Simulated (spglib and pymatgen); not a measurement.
A powder of Y2MgPd2 is tetragonal.

Simulated powder pattern, Cu Kα, λ = 1.54184 Å (kinematic, ideal powder, no thermal factors, no anomalous dispersion; the 18 strongest lines at most, above 1 %, up to 2θ = 90°):

```csv
2θ (°),I/Imax (%)
16.47,26
23.37,6.3
32.90,7.8
35.00,100
37.36,25
42.84,7.0
46.62,11
47.80,8.3
49.08,6.8
50.90,8.0
55.05,8.6
61.21,11
65.16,3.8
67.15,4.2
68.99,5.3
70.93,13
71.49,5.7
78.89,8.9
```

### Question
What lattice and cell parameters give these lines?

### Answer
Centring P, a = 7.612 Å, b = 7.612 Å, c = 3.896 Å, α = 90.00°, β = 90.00°, γ = 90.00°. Lines: 16.47° (110), 23.37° (200), 32.90° (201), 35.00° (211), 37.36° (310), 42.84° (320), 46.62° (002), 47.80° (400), 49.08° (321), 50.90° (330), 55.05° (411), 61.21° (312), 65.16° (322), 67.15° (511), 68.99° (402), 70.93° (521), 71.49° (332), 78.89° (213). The structure behind the pattern has space group P4/mbm (No. 127); the lines alone need not fix it.

The structure is the DFT-relaxed one (GGA, GGA+U or r2SCAN) of Materials Project entry mp-1205518. Analysis: spglib and pymatgen, 0.01 Å.
